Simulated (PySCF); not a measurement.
Gas-phase reaction: 2 Si2H5 + 3 Cl2 = 2 SiHCl3 + 2 SiH4

Method: PySCF energies (xtb for GFN2) plus ideal-gas RRHO corrections (1 bar). † marks an energy on the PBE0/def2-TZVP geometry and frequencies; other levels use their own. 6-31G* has spherical d functions here. Open shells (unrestricted): Si2H5 (multiplicity 2); the rest are closed-shell singlets. GFN2 has no spin-polarisation term. B3LYP is the form with VWN-RPA correlation. Si2H5: computed as isolated molecules; such fragments, hydroxides, amides, oligomers or adducts are transient or little studied in the gas. The harmonic model lacks anharmonicity and excited electronic states, which grow with temperature; levels with a mode under 35 cm⁻¹ are left out. Internal rotation in Si2H5 is treated as a harmonic vibration of one conformer, which makes the entropy rough.

ΔH° and ΔS° at 298 K: B3LYP/6-31G* -1307 kJ, -216 J/K; GFN2-xTB -1181 kJ, -206 J/K; HF/6-31G* -1359 kJ, -215 J/K; HF/def2-TZVP† -1358 kJ, -214 J/K.

With the heat capacities included, give log10 K (1 bar) at 600, 800, 1000, 1600, 1800 K from B3LYP/6-31G*, GFN2-xTB, HF/6-31G*, HF/def2-TZVP†.


```csv
T (K),B3LYP/6-31G*,GFN2-xTB,HF/6-31G*,HF/def2-TZVP†
600,102.3,92.0,106.9,106.9
800,73.8,66.2,77.3,77.3
1000,56.7,50.8,59.5,59.5
1600,31.0,27.6,32.8,32.8
1800,26.2,23.3,27.8,27.8
```
